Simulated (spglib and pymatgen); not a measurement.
## TbTl$_{3}$: a form to analyse

```cif
data_TbTl3
_chemical_formula_sum 'Tb1 Tl3'
_space_group_name_H-M_alt 'Pm-3m'
_space_group_IT_number 221
_space_group_name_Hall '-P 4 2 3'
_cell_length_a 4.72212
_cell_length_b 4.72212
_cell_length_c 4.72212
_cell_angle_alpha 90.000
_cell_angle_beta 90.000
_cell_angle_gamma 90.000
loop_
_atom_site_label
_atom_site_type_symbol
_atom_site_symmetry_multiplicity
_atom_site_Wyckoff_symbol
_atom_site_fract_x
_atom_site_fract_y
_atom_site_fract_z
_atom_site_occupancy
Tb1 Tb 1 a 0.00000 0.00000 0.00000 1
Tl1 Tl 3 c 0.00000 0.50000 0.50000 1
```

Task: List the strongest reflections for Co Kα radiation (λ = 1.79026 Å).

Result: Simulated powder pattern, Co Kα, λ = 1.79026 Å (kinematic, ideal powder, no thermal factors, no anomalous dispersion; the 30 strongest lines at most, above 1 %, up to 2θ = 90°):

```json
[
 {"2θ (°)": "38.33", "I/Imax (%)": "100", "hkl": "(111)"},
 {"2θ (°)": "44.56", "I/Imax (%)": "50", "hkl": "(200)"},
 {"2θ (°)": "64.85", "I/Imax (%)": "35", "hkl": "(220)"},
 {"2θ (°)": "77.91", "I/Imax (%)": "43", "hkl": "(311)"},
 {"2θ (°)": "82.09", "I/Imax (%)": "13", "hkl": "(222)"}
]
```

The structure is the DFT-relaxed one (GGA, GGA+U or r2SCAN) of Materials Project entry mp-1886. By spglib and pymatgen, symprec 0.01 Å.
